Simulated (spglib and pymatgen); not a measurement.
Space group Pcca (No. 54); a = 9.802 Å, b = 5.806 Å, c = 10.458 Å, α = β = γ = 90.00°

```tsv
atom	site	symmetry	x	y	z
Ta	4c	.2.	0.0000	0.6067	0.2500
Cl	4d	..2	0.2500	0.0000	0.0373
F	8f	1	0.1486	0.1103	0.4338
F	8f	1	0.1207	0.3848	0.1868
F	8f	1	0.3837	0.1415	0.1823
F	8f	1	0.5982	0.3667	0.0946
```

**Question.** Which reflections appear in the electron diffraction pattern down [011]?

**Answer.** one of each Friedel pair, out to 0.55 1/Å (kinematic intensities, thin crystal, no double diffraction; above 0.5 % of the strongest):

```json
[
 {"hkl": "200", "g (1/Å)": "0.204", "d (Å)": "4.901", "I (%)": "89"},
 {"hkl": "1 1 -1", "g (1/Å)": "0.222", "d (Å)": "4.507", "I (%)": "100"},
 {"hkl": "1 -1 1", "g (1/Å)": "0.222", "d (Å)": "4.507", "I (%)": "100"},
 {"hkl": "3 1 -1", "g (1/Å)": "0.364", "d (Å)": "2.747", "I (%)": "49"},
 {"hkl": "3 -1 1", "g (1/Å)": "0.364", "d (Å)": "2.747", "I (%)": "49"},
 {"hkl": "0 2 -2", "g (1/Å)": "0.394", "d (Å)": "2.538", "I (%)": "4.8"},
 {"hkl": "1 2 -2", "g (1/Å)": "0.407", "d (Å)": "2.457", "I (%)": "2.4"},
 {"hkl": "1 -2 2", "g (1/Å)": "0.407", "d (Å)": "2.457", "I (%)": "2.4"},
 {"hkl": "2 2 -2", "g (1/Å)": "0.444", "d (Å)": "2.254", "I (%)": "33"},
 {"hkl": "2 -2 2", "g (1/Å)": "0.444", "d (Å)": "2.254", "I (%)": "33"},
 {"hkl": "4 1 -1", "g (1/Å)": "0.453", "d (Å)": "2.207", "I (%)": "6.2"},
 {"hkl": "4 -1 1", "g (1/Å)": "0.453", "d (Å)": "2.207", "I (%)": "6.2"},
 {"hkl": "3 2 -2", "g (1/Å)": "0.499", "d (Å)": "2.004", "I (%)": "2.7"},
 {"hkl": "3 -2 2", "g (1/Å)": "0.499", "d (Å)": "2.004", "I (%)": "2.7"},
 {"hkl": "5 1 -1", "g (1/Å)": "0.547", "d (Å)": "1.829", "I (%)": "8.8"},
 {"hkl": "5 -1 1", "g (1/Å)": "0.547", "d (Å)": "1.829", "I (%)": "8.8"}
]
```

The structure is the DFT-relaxed one (GGA, GGA+U or r2SCAN) of Materials Project entry mp-28185. Analysis: spglib and pymatgen, 0.01 Å.
